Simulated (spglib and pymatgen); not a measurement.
**SrLaAlO₄ structure problem**

Space group I4mm (No. 107); a = 3.802 Å, b = 3.802 Å, c = 12.573 Å, α = 90.00°, β = 90.00°, γ = 90.00°

| atom | site | symmetry | x | y | z |
|---|---|---|---|---|---|
| Sr | 2a | 4mm | 0.0000 | 0.0000 | 0.6422 |
| La | 2a | 4mm | 0.0000 | 0.0000 | 0.3581 |
| Al | 2a | 4mm | 0.0000 | 0.0000 | 0.0044 |
| O | 2a | 4mm | 0.0000 | 0.0000 | 0.8394 |
| O | 2a | 4mm | 0.0000 | 0.0000 | 0.1643 |
| O | 4b | 2mm. | 0.0000 | 0.5000 | 0.4958 |

**Question.** With the formal charges Sr +2, La +3, Al +3, O -2, give the electrostatic site potentials and the Ewald energy per formula unit.

**Answer.** Ewald energy -206.10 eV per SrLaAlO4 (-19885 kJ/mol). Potentials: Sr (2a) -20.61 V, La (2a) -27.44 V, Al (2a) -38.03 V, O (2a at 0.000, 0.000, 0.839) 21.13 V, O (2a at 0.000, 0.000, 0.164) 20.22 V, O (4b) 22.97 V (zero of potential: the cell average). This is the point-charge term alone, without repulsion, polarisation or covalency.

Coordinates from mp-1218184 of the Materials Project (computed, not measured). Worked out with spglib and pymatgen to 0.01 Å.
